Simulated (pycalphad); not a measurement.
CALPHAD calculation (pycalphad, COST 507 light-alloy database (1999)), 1 atm. The data set is of 1999 and partly superseded. Phase fractions are per mole of atoms.

Alloy Al-6.09Cu (at.%). At 875 K the liquid holds 9.71 and the fcc solid 1.03 at.% Cu; the final invariant liquid holds 17.5 at.%.

Q: Use the Scheil equation x_L = x₀ f_L^(k−1) with a constant partition coefficient to estimate the liquid left at the invariant point, and compare with a stepwise Scheil-Gulliver run on the full database.

A: k = 0.11, so f_L = (17.5/6.09)^(1/(k − 1)) ≈ 0.31. The stepwise run (steps of 2 K), in which k changes along the path, leaves 0.30 at 821 K.
